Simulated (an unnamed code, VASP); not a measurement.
# HfBr2 (2H-HfBr2 5 layers, 2H (AA')): VASP beside the unnamed code

Wanted: the spread between two codes on one cell, functional and k mesh. Of the first pair: The structure shown is the start of the unnamed-code relaxation below; VASP solves that cell, so the two are compared at the walk's first step.

Calculated with the unnamed code; plane waves, with VASP 6.6.1 beside it; PBE with D3(BJ).

### 1. Set-up

The cell holds 15 atoms: 10 Br and 5 Hf. Cell: a = 3.798 Å, b = 3.798 Å, c = 94.008 Å, α = 90.0°, β = 90.0°, γ = 120.0°. Vacuum lies along c.

### 2. The unnamed code: relaxation, PBE with D3(BJ)

The unnamed code runs on its default PAW (the set named soft_2) files.

The two programs are compared at the cell with which this relaxation starts, whose forces are those of its first step.

Input file input.yaml:

```yaml
crystal:
  lattice:
    - [3.7983, 0.0, 0.0]
    - [-1.89915, 3.2894242912, 0.0]
    - [0.0, 0.0, 94.0076952604]
  atoms:
    - { symbol: Br, position: [0.3333333333, 0.6666666667, 0.3324195952] }
    - { symbol: Hf, position: [0.0, 0.0, 0.3523197695] }
    - { symbol: Br, position: [0.3333333333, 0.6666666667, 0.3722199438] }
    - { symbol: Br, position: [0.0, 0.0, 0.4062597104] }
    - { symbol: Hf, position: [0.3333333333, 0.6666666667, 0.4261598848] }
    - { symbol: Br, position: [0.0, 0.0, 0.4460600591] }
    - { symbol: Br, position: [0.3333333333, 0.6666666667, 0.4800998257] }
    - { symbol: Hf, position: [0.0, 0.0, 0.5] }
    - { symbol: Br, position: [0.3333333333, 0.6666666667, 0.5199001743] }
    - { symbol: Br, position: [0.0, 0.0, 0.5539399409] }
    - { symbol: Hf, position: [0.3333333333, 0.6666666667, 0.5738401152] }
    - { symbol: Br, position: [0.0, 0.0, 0.5937402896] }
    - { symbol: Br, position: [0.3333333333, 0.6666666667, 0.6277800562] }
    - { symbol: Hf, position: [0.0, 0.0, 0.6476802305] }
    - { symbol: Br, position: [0.3333333333, 0.6666666667, 0.6675804048] }
  periodic: [true, true, false]
kpoints:
  mp_grid: { grid: [12, 12, 1] }
hamiltonian:
  xc: pbe
  dispersion: d3bj
scf:
  occupations: { method: fermi_dirac, width: 0.05 }
  convergence: { dr2_threshold: 1.0e-09 }
relax:
  f_tol: 0.004
  max_steps: 90
  cell: {}
output:
  write_potential: true
  write_density: true
  volumetric_format: npy
```

Launch:

```bash
> dft run input.yaml --threads 4 --pin off --max-ram 16384MiB --backend cpu --events-out ev --progress --plain --runs-dir out
```

Numbers of over 12 decimals in the logs are rounded to 6 here.

The program printed:

```text
Warning: relax.cell: scf.convergence.dr2_threshold = 1e-9 eV is looser than the 8.70630786132e-11 eV advised for a relaxation that steers and ends on the stress (1e-10 eV for each atom of the cell: 15, times the square of relax.cell.stress_2d_tol = 0.05 N/m over 41.5 Å (the atoms' height at the walk's start and 5 Å past either face), 1.205e-2 GPa, over a crystal's default 0.05). What an SCF threshold leaves in a stress goes as its square root, and in the free energy as the threshold itself, and one threshold admits the most on a small cell: [figures from the program's tests cut] Set scf.convergence.dr2_threshold to 8.70630786132e-11 eV or tighter. [rest of the remark cut]
Engine: dft, aarch64-unknown-linux-gnu
Pseudopotentials: kind: paw
Pseudopotential: Br, paw, valence charge 7, recommended cutoff 420 eV (normal), Br.paw
Pseudopotential: Hf, paw, valence charge 26, recommended cutoff 420 eV (normal), Hf.paw
Functional definition: PBE
  parameter kappa = 0.804
  parameter beta = 0.066725
  exchange = pbe_x(kappa = kappa, mu = beta*pi^2/3)
  correlation = pbe_c(beta = beta)
Crystal: 15 atoms, lattice volume = 1174.553 Å³
Basis set: ecut = 420 eV, 22983 PW (Γ), exchange–correlation on 54×54×1280 points (8 copies of the dense FFT grid, shifted against one another)
Bands: 120, of which v1, the nominal top of the filled ones, is band 100 counted from 1 (99 counted from 0)
Symmetry: 12 space group operations
Space group: P-6m2 (ITA 187), of the structure as read, at distance tolerance 1.1e-4 Å
k-points: 19 of 144 (time reversal used)
Non-local potential: Br, projectors of the file, l = 0: 2, l = 1: 2, l = 2: 2
Non-local potential: Hf, projectors of the file, l = 0: 3, l = 1: 2, l = 2: 2, l = 3: 3
PAW form: soft (Blöchl's): semilocal exchange-correlation on the pseudo side does not see the compensation charge
PAW one-centre angular grid: Br, 110 points (default); XC on 64 Gauss nodes
PAW one-centre angular grid: Hf, 590 points (default); XC on 64 Gauss nodes
Initial density: superposition of atomic densities (neutral atoms: chi_scale 0, normalization atom), corrected by the library's trained network
Initial wavefunctions: pseudopotential atomic-orbital guess
Functional: x = pbe(κ = 0.804, μ = 0.219515), c = pbe(β = 0.066725)
SCF iter   1: F=—  HF=-106456.856516 eV  |F-HF|=—  |Δ(HF+E_count)|=         —  Δρ=1.87e-3  dr2=5.59e-2  ethr=1.77e-3  ⟨swp⟩=9.8  Hψ=11764  notcnv=0
preconditioner: auto → Resta (q_TF=auto, 2.031 Å⁻¹)  ε∞=2.3  [insulator: Δε(μ)=0.455 eV  Ē_g=11.825 eV  σ=0.050 eV  W_gap=0.97  n_scr=186 (ndim 8)  ℏωp=13.7 eV  f_vac=0.633  D(μ)=0.02/eV (n_scr^D=0)  ε∞_Penn≈2.3  vacuum switching on, ρ_ref=1.0e-2 e/Å³]
SCF iter   2: F=—  HF=-106456.867980 eV  |F-HF|=—  |Δ(HF+E_count)|=   1.15e-2  Δρ=9.84e-4  dr2=1.04e-2  ethr=2.79e-5  ⟨swp⟩=3.4  Hψ=6165  notcnv=0  defer=115
SCF iter   3: F=—  HF=-106456.874719 eV  |F-HF|=—  |Δ(HF+E_count)|=   6.74e-3  Δρ=4.06e-4  dr2=4.69e-3  ethr=5.21e-6  ⟨swp⟩=3.0  Hψ=4226  notcnv=0  defer=115
SCF iter   4: F=—  HF=-106456.875411 eV  |F-HF|=—  |Δ(HF+E_count)|=   6.92e-4  Δρ=1.28e-4  dr2=2.79e-4  ethr=2.34e-6  ⟨swp⟩=3.1  Hψ=3619  notcnv=0  defer=115
SCF iter   5: F=—  HF=-106456.875540 eV  |F-HF|=—  |Δ(HF+E_count)|=   1.29e-4  Δρ=4.86e-5  dr2=7.14e-5  ethr=1.39e-7  ⟨swp⟩=3.2  Hψ=4583  notcnv=0  defer=115
SCF iter   6: F=—  HF=-106456.875547 eV  |F-HF|=—  |Δ(HF+E_count)|=   7.07e-6  Δρ=1.70e-5  dr2=8.32e-6  ethr=3.57e-8  ⟨swp⟩=2.7  Hψ=3914  notcnv=0  defer=115
SCF iter   7: F=—  HF=-106456.875919 eV  |F-HF|=—  |Δ(HF+E_count)|=   3.72e-4  Δρ=8.35e-6  dr2=8.93e-7  ethr=4.16e-9  ⟨swp⟩=3.2  Hψ=5245  notcnv=0  defer=120
SCF iter   8: F=—  HF=-106456.875920 eV  |F-HF|=—  |Δ(HF+E_count)|=   1.06e-6  Δρ=3.22e-6  dr2=1.75e-7  ethr=4.46e-10  ⟨swp⟩=2.9  Hψ=4173  notcnv=0  defer=120
SCF iter   9: F=—  HF=-106456.875920 eV  |F-HF|=—  |Δ(HF+E_count)|=   2.90e-7  Δρ=1.27e-6  dr2=9.10e-8  ethr=8.76e-11  ⟨swp⟩=3.1  Hψ=4469  notcnv=0  defer=120
SCF iter  10: F=—  HF=-106456.875920 eV  |F-HF|=—  |Δ(HF+E_count)|=   5.85e-9  Δρ=4.05e-7  dr2=1.45e-9  ethr=4.55e-11  ⟨swp⟩=3.0  Hψ=4184  notcnv=0  defer=120
SCF iter  11: F=-106456.875920 eV  HF=-106456.875920 eV  |F-HF|=1.57e-9  |Δ(HF+E_count)|=   5.56e-9  Δρ=1.35e-7  dr2=4.07e-10  ethr=1.00e-12  ⟨swp⟩=12.1  Hψ=18475  notcnv=0
SCF 1 converged in 11 iterations: F = -106456.875920 eV  dr2 = 4.07e-10
[...]
SCF converged after 7 iterations
Free energy (F): -106460.199625 eV
Harris-Foulkes:  -106460.199625 eV  (|F-HF|=4.19e-9)
Internal energy: -106460.199380 eV  (E = F + TS)
E sigma→0 (E₀):  -106460.199503 eV
Entropy (-TS):   -0.000245 eV (-0.016 meV/atom)
Fermi energy:    -3.071367 eV
--- Per-component energies (eV) ---
  E_band       = -3842.874610
  E_kinetic    = 3456.764549
  E_local      = -4289626.603211  (includes V_loc(G=0)·N_el)
  E_nonlocal   = -5520.307553
  E_hartree    = 2141597.473678
  E_xc         = -4145.229264
  E_vxc        = -2368.934692  (∫ρ·V_xc dr)
  E_paw        = -57096.111923  (= ΣΔE_a)
  E_vpaw       = 7021.304246  (= ΣTr[D̂ρ^β])
  E_aug_tail   = -0.000008  (compensation charges beyond the density's cutoff)
  E_ewald      = 2104878.688664
  E_disp       = -4.874311  (pairwise vdW)
  E_smearing   = -0.000245  (= −TS)
  E_closure    = 0.000000  (closes the sum)
  Σ components = -106460.199625   (vs F -106460.199625, Δ=0.00e0)
--- Forces (eV/Å), atoms counted from 1 ---
  atom   1  Br    -0.00000000     0.00000000    -0.00084160
  atom   2  Hf    -0.00000000     0.00000000     0.00011655
  atom   3  Br     0.00000000     0.00000000     0.00001933
  atom   4  Br    -0.00000000    -0.00000000    -0.00040173
  atom   5  Hf     0.00000000     0.00000000     0.00024583
  atom   6  Br     0.00000000    -0.00000000     0.00163407
  atom   7  Br     0.00000000     0.00000000    -0.00168968
  atom   8  Hf     0.00000000     0.00000000     0.00000000
  atom   9  Br     0.00000000     0.00000000     0.00168968
  atom  10  Br    -0.00000000    -0.00000000    -0.00163407
  atom  11  Hf    -0.00000000     0.00000000    -0.00024583
  atom  12  Br    -0.00000000    -0.00000000     0.00040173
  atom  13  Br     0.00000000     0.00000000    -0.00001933
  atom  14  Hf    -0.00000000     0.00000000    -0.00011655
  atom  15  Br    -0.00000000     0.00000000     0.00084160
  max |Σ_I F_I| component: 6.01e-17 eV/Å
--- 2D stress c σ (N/m, compression-positive) ---
        0.023251      -0.000000       0.000000
        0.000000       0.023251       0.000000
        0.000000       0.000000       0.000000
  P = ½ c Tr σ = 0.0233 N/m
--- Band table (eV; the first three rows and the last of 19) ---
  k-point 0: bands = [... 96 lower, -4.4053, -4.2148, -4.0377, -3.9204, -2.0943, -2.0943, -2.0793, -2.0793, ... 16 higher]
  k-point 1: bands = [... 96 lower, -4.3529, -4.1954, -4.0492, -3.9525, -2.2362, -2.2280, -2.2030, -2.1770, ... 16 higher]
  k-point 2: bands = [... 96 lower, -4.2743, -4.2100, -4.1557, -4.1230, -2.5750, -2.5161, -2.4111, -2.2812, ... 16 higher]
  k-point 18: bands = [... 96 lower, -3.4380, -3.4008, -3.3603, -3.3283, -1.7380, -1.5920, -1.3829, -1.1557, ... 16 higher]
  the weakly bound empty levels are not read free of the cell's end (no_gap_told)
--- Relaxed structure (7 steps of the walk, 7 accepted, 1 SCFs on fresh bases) ---
  F+E_penalty+E_count = -106460.19962503 eV   max|allowed force component| = 1.690e-3 eV/Å   (the final SCF, on the basis selected at the relaxed cell)
  cell:  # Å, volume = 973.5988 Å³
    - [3.458143, 0.0, 0.0]
    - [-1.729072, 2.994840, 0.0]
    - [0.0, 0.0, 94.0076952604]
  atoms:
    - { symbol: Br, position: [0.333333, 0.666667, 0.333426] }
    - { symbol: Hf, position: [0, -2.0395208157718868e-17, 0.353139] }
    - { symbol: Br, position: [0.333333, 0.666667, 0.372809] }
    - { symbol: Br, position: [0.0, -2.0395208157718865e-17, 0.406948] }
    - { symbol: Hf, position: [0.333333, 0.666667, 0.426598] }
    - { symbol: Br, position: [0.0, -2.0395208157718865e-17, 0.446246] }
    - { symbol: Br, position: [0.333333, 0.666667, 0.480352] }
    - { symbol: Hf, position: [0.0, -2.0395208157718865e-17, 0.500000] }
    - { symbol: Br, position: [0.333333, 0.666667, 0.519648] }
    - { symbol: Br, position: [0.0, -2.0395208157718865e-17, 0.553754] }
    - { symbol: Hf, position: [0.333333, 0.666667, 0.573402] }
    - { symbol: Br, position: [0.0, -2.0395208157718865e-17, 0.593052] }
    - { symbol: Br, position: [0.333333, 0.666667, 0.627191] }
    - { symbol: Hf, position: [0, -2.0395208157718868e-17, 0.646861] }
    - { symbol: Br, position: [0.333333, 0.666667, 0.666574] }
```

Elapsed: 16 min, on 4 threads of Arm Neoverse V1, shared host; peak memory 3.8 GiB.

(Continued in part 2 of 2.)

[Lines on the potential files, build, host, timing and source positions are cut from VASP's logs without a mark.]

[Logs are printed without paths, hosts, clocks, repeated set-up lines and the standing remarks that a program may print on its own settings, such as how far it seeks lower states.]

[Hosts, paths, dates, database ids (printed as entryN), source tags and the programs' standing remarks are cut or masked in the printed files.]

[VASP runs that did not converge can be left out without a line of their own.]
